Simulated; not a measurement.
Band structure of FeSi₂ (P1, 3 atoms in the cell).

```
FeSi2
1.0
    2.67941     0.00000     0.00000
    0.00000     2.67941     0.00000
    0.00000     0.00000     5.10487
Fe Si
1 2
Direct
  0.00605   0.00797   0.01513
  0.51696   0.53068   0.71494
  0.47700   0.46136   0.26993
```

Level of theory: LDA (PW92), PAW files made with PBE (plane waves).

Settings: kpoints.mp_grid.grid = 9 9 5; hamiltonian.xc = lda; hamiltonian.pseudopotentials = {kind: paw} (an earlier, softer set of the program's PAW files); scf.occupations.method = gaussian; scf.occupations.width = 0.1 eV; kpoints.band_path.npoints = 8.

The starting cell comes from a database of computed structures (which also holds hypothetical and non-ambient phases and stackings), without a prior relaxation at this level. Its atoms were displaced at random from the sites of space group no. 123. Spin polarisation is off.

Levels in eV from the Fermi level, bands 9 to 15:
| point | 9 | 10 | 11 | 12 | 13 | 14 | 15 |
|---|---|---|---|---|---|---|---|
| Γ | -1.72 | -1.41 | -1.34 | -0.44 | 4.62 | 4.66 | 6.57 |
| X | -3.75 | -3.04 | -1.92 | -0.97 | 0.14 | 1.50 | 2.35 |
| M | -4.22 | -3.41 | -2.18 | 0.28 | 0.38 | 2.58 | 2.85 |
| Z | -2.37 | -1.48 | -1.42 | -0.44 | 2.66 | 5.95 | 5.97 |
| R | -3.19 | -2.38 | -1.90 | -0.97 | 0.72 | 2.61 | 4.86 |
| A | -3.03 | -3.01 | -1.69 | 0.25 | 0.27 | 0.32 | 1.14 |

Bands cross the Fermi level along this path, so the cell is metallic at this level.

Keys are those of the program.
